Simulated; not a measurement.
## Decaying states in the gap of Ga4Te3S3: the same cell, other settings: hamiltonian.xc = "pbesol"

PBEsol DFT, plane waves, PAW files; complex bands by layer matching along the plane's normal; changed: hamiltonian.xc = "pbesol".

This run repeats an earlier one, its twin (the complex run, plane (100)), with one setting changed (hamiltonian.xc; files written aside). It is meant to test how much rests on the functional.

The structure was built from a prototype and need not be the compound's stable phase.

File input.yaml:

```yaml
crystal:
  lattice:
    - [7.003760268, 0.0, 0.0]
    - [3.333729423, 6.033099625, 0.0]
    - [2.05319131, -0.004866665, 6.705477539]
  atoms:
    - { symbol: Ga, position: [0.1307952447, 0.8375778477, 0.0144606285] }
    - { symbol: Ga, position: [0.8583119063, 0.4942104253, 0.0070444518] }
    - { symbol: Ga, position: [0.9572423056, 0.179669138, 0.4902367945] }
    - { symbol: Ga, position: [0.3688533436, 0.4831909475, 0.5021250785] }
    - { symbol: S, position: [0.8135437588, 0.800738594, 0.1371357221] }
    - { symbol: S, position: [0.105765792, 0.1566028696, 0.1380803703] }
    - { symbol: Te, position: [0.3068744613, 0.8657588185, 0.6215415829] }
    - { symbol: Te, position: [0.4722781251, 0.4646554831, 0.1064240401] }
    - { symbol: S, position: [0.6247257887, 0.1783955411, 0.6224617926] }
    - { symbol: Te, position: [0.9449242838, 0.5392003352, 0.6104935387] }
kpoints:
  mp_grid: { grid: [4, 4, 4] }
scf:
  occupations: { method: fixed }
hamiltonian:
  xc: pbesol
output:
  eigenvalues: true
  transmission:
    leads: [[0, 0]]
    kpoints: [[0.0, 0.0], [0.5, 0.0]]
    e_range: [-1.0, 2.43]
    de: 0.09
```

Launch:

```sh
$ dft run input.yaml --threads 2 --pin off --max-ram 4096MiB --backend cpu --events-out ev --progress --plain --runs-dir out
```

Q: Predict the im kz of the slowest decaying states against energy.

Inside the gap the slowest decay grows from the band edges towards mid-gap. At its top, κ = 0.12 Å⁻¹, tunnelling falls as exp(−2κL), a factor of 1.3 for each Å.

This step gave:

| Property | Result |
| --- | --- |
| gap on the k-mesh | 1.358 eV |
| level to which the leads are filled | 0.6790 eV from the Fermi level |
| decay constant at the filling level, zone centre | 0.1204 Å⁻¹ |
| decay constant at the filling level, slowest listed point | 0.1204 Å⁻¹ |

K parallel (0, 0); values up to 1.5 1/Å, a degenerate pair printed once or twice; energies at which all values exceed this have no row. The Im kz of the slowest decaying states by energy, zero at the highest filled level on the SCF mesh:

```csv
energy (eV),decay 1 (Å⁻¹),decay 2 (Å⁻¹),decay 3 (Å⁻¹),decay 4 (Å⁻¹)
-1.00,0.223,0.244,0.335,0.427
-0.82,0.108,0.171,0.249,0.408
-0.64,0.184,0.197,0.216,0.391
-0.46,0.193,0.230,0.271,0.334
-0.28,0.154,0.195,0.218,0.324
-0.10,0.0615,0.265,0.293,0.334
-0.01,0.0831,0.275,0.304,0.323
0.17,0.102,0.277,0.281,0.287
0.35,0.115,0.284,0.289,0.293
0.53,0.120,0.284,0.285,0.296
0.71,0.120,0.278,0.280,0.296
0.89,0.114,0.269,0.274,0.294
1.07,0.0991,0.256,0.265,0.290
1.25,0.0674,0.239,0.252,0.283
1.43,0.209,0.234,0.273,0.283
1.52,0.181,0.223,0.267,0.268
1.70,0.197,0.236,0.253,0.596
1.88,0.206,0.209,0.231,0.576
2.06,0.0507,0.172,0.188,0.216
2.24,0.127,0.162,0.173,0.208
2.42,0.0347,0.125,0.177,0.204
```

K parallel (0, 0). Re kz of states that move upwards against energy, zero at the highest filled level on the SCF mesh:

```csv
energy (eV),channel 1 (Å⁻¹),channel 2 (Å⁻¹)
-1.00,-0.192,0.0628
-0.82,-0.116,-
-0.64,-0.156,-
-0.55,-0.125,-
-0.37,-0.0600,-
-0.19,-,-
-0.01,-0.0950,-
0.17,-,-
0.26,-,-
0.44,-,-
0.62,-,-
0.80,-,-
0.98,-,-
1.16,-,-
1.25,-,-
1.43,0.0624,-
1.61,0.143,-
1.79,0.137,0.310
1.97,0.238,-
2.06,0.348,-
2.24,-,-
2.42,-,-
```

K parallel (0.5, 0); values up to 1.5 1/Å, a degenerate pair printed once or twice; energies at which all values exceed this have no row. Table of Im kz of the slowest decaying states by energy, zero at the highest filled level on the SCF mesh:

```csv
energy (eV),decay 1 (Å⁻¹),decay 2 (Å⁻¹),decay 3 (Å⁻¹),decay 4 (Å⁻¹)
-1.00,0.0645,0.160,0.181,0.186
-0.82,0.152,0.155,0.252,0.270
-0.73,0.0233,0.149,0.280,0.306
-0.55,0.0857,0.167,0.323,0.341
-0.46,0.0981,0.190,0.337,0.353
-0.28,0.0438,0.215,0.355,0.357
-0.19,0.119,0.223,0.357,0.364
-0.01,0.179,0.233,0.359,0.374
0.08,0.200,0.237,0.359,0.378
0.26,0.232,0.240,0.357,0.381
0.35,0.240,0.245,0.355,0.382
0.53,0.238,0.268,0.349,0.380
0.62,0.236,0.278,0.344,0.377
0.80,0.229,0.297,0.334,0.369
0.89,0.224,0.305,0.327,0.364
1.07,0.180,0.241,0.311,0.314
1.16,0.158,0.245,0.302,0.315
1.34,0.103,0.247,0.276,0.313
1.43,0.0551,0.253,0.311,0.350
1.61,0.227,0.305,0.342,0.452
1.70,0.209,0.303,0.334,0.336
1.88,0.0860,0.197,0.212,0.304
1.97,0.115,0.186,0.306,0.311
2.15,0.152,0.153,0.236,0.307
2.24,0.121,0.132,0.193,0.305
2.42,0.0873,0.141,0.143,0.295
```

K parallel (0.5, 0). Table of Re kz of states that move upwards by energy, zero at the highest filled level on the SCF mesh:

```csv
energy (eV),channel 1 (Å⁻¹),channel 2 (Å⁻¹)
-1.00,-,-
-0.82,0.417,-
-0.64,-0.178,0.385
-0.55,-0.458,-
-0.37,-0.365,-
-0.19,-,-
-0.01,-,-
0.17,-,-
0.26,-,-
0.44,-,-
0.62,-,-
0.80,-,-
0.98,-,-
1.16,-,-
1.25,-,-
1.43,-,-
1.61,0.456,-
1.79,-0.389,-
1.97,0.428,-
2.06,-0.449,-
2.24,-0.355,-
2.42,-0.392,-
```

Measured cost of this study's runs, whether or not they are used above (Ga4Te3S3, 10 atoms, k-mesh 4×4×4, cutoff 420 eV), all on 2 threads of Intel Xeon Platinum 8488C (Sapphire Rapids), shared host:

| run | level | wall time |
| --- | --- | --- |
| cell relaxation | PBE | 1.9 min |
| SCF and bands | PBE | 2.6 min |
| SCF and transmission | PBE | 89 s |
| SCF and transmission (altered settings) | PBEsol | 90 s |

[Logs are printed without paths, hosts, clocks, repeated set-up lines and the standing remarks that a program may print on its own settings, such as how far it seeks lower states.]

[Hosts, paths, dates, database ids (printed as entryN), source tags and the programs' standing remarks are cut or masked in the printed files.]
